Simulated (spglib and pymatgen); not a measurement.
Simulated powder pattern, Cu Kα, λ = 1.54184 Å (kinematic, ideal powder, no thermal factors, no anomalous dispersion; the 14 strongest lines at most, above 1 %, up to 2θ = 90°):

| 2θ (°) | I/Imax (%) |
|---|---|
| 21.62 | 8.4 |
| 26.28 | 20 |
| 28.34 | 100 |
| 31.70 | 14 |
| 33.40 | 23 |
| 39.81 | 7.0 |
| 45.36 | 8.8 |
| 46.72 | 22 |
| 47.01 | 12 |
| 48.29 | 5.3 |
| 54.43 | 13 |
| 56.39 | 5.3 |
| 61.07 | 14 |
| 67.45 | 6.0 |

Which structure gives this pattern?
A. Ba2MgGe2O7, P-42₁m (No. 113), a = b = 8.4078 Å, c = 5.5838 Å, α = β = γ = 90.00°
B. Ba2CdGe2O7, P-42₁m (No. 113), a = b = 8.6907 Å, c = 5.5583 Å, α = β = γ = 90.00°
C. CaZn(GeO3)2, C2/c (No. 15), a = 10.3180 Å, b = 9.1114 Å, c = 5.5130 Å, α = γ = 90.00°, β = 105.51°
D. Ba2ZnGe2O7, P-42₁m (No. 113), a = b = 8.4830 Å, c = 5.6448 Å, α = β = γ = 90.00°

D, Ba2ZnGe2O7, P-42₁m (No. 113), a = b = 8.4830 Å, c = 5.6448 Å, α = β = γ = 90.00°

Other candidates: Ba2CdGe2O7, DFT-relaxed, Materials Project mp-1214739; CaZn(GeO3)2, DFT-relaxed, Materials Project mp-12326; Ba2MgGe2O7, DFT-relaxed, Materials Project mp-1190545.

Coordinates from mp-1190949 of the Materials Project (computed, not measured). Worked out with spglib and pymatgen to 0.01 Å.
